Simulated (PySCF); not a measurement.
Gas-phase reaction: Zn(OH)2 + 4 H → ZnH2 + 2 H2O

Method: PySCF energies plus ideal-gas RRHO corrections (1 bar). † marks an energy on the PBE0/def2-TZVP geometry and frequencies; other levels use their own. MP2 freezes the core. 6-31G* has spherical d functions here. Open shells (unrestricted): H (multiplicity 2); the rest are closed-shell singlets. B3LYP is the form with VWN-RPA correlation. Zn: all electrons, no relativistic terms. No R ln 2 is added for the mirror-image form of Zn(OH)2. Zn(OH)2, ZnH2: computed as isolated molecules; such fragments, hydroxides, amides, oligomers or adducts are transient or little studied in the gas. MP2 isn't extrapolated to the basis-set limit; its ΔH°(298 K) is -720.4 kJ in def2-SVP and -753.2 kJ in def2-TZVPP. The harmonic model lacks anharmonicity and excited electronic states, which grow with temperature; levels with a mode under 35 cm⁻¹ are left out.

```tsv
level	ΔE electronic, kJ	ΔH°(298 K), kJ	ΔS°(298 K), J/K	ΔG°(800 K), kJ
B3LYP/6-31G*	-774	-712	-163	-568
BLYP/def2-TZVP†	-864	-799	-166	-651
HF/6-31G*	-609	-542	-167	-394
HF/def2-TZVP†	-685	-620	-166	-473
M06-2X/def2-TZVP†	-842	-778	-166	-630
MP2/def2-SVP†	-785	-720	-166	-573
MP2/def2-TZVPP†	-818	-753	-166	-606
PBE/def2-SVP	-812	-750	-167	-602
ωB97M-V/def2-TZVP†	-871	-806	-166	-659
```
ΔH° is lowest at ωB97M-V/def2-TZVP† and highest at HF/6-31G*. No reference value is set beside these.
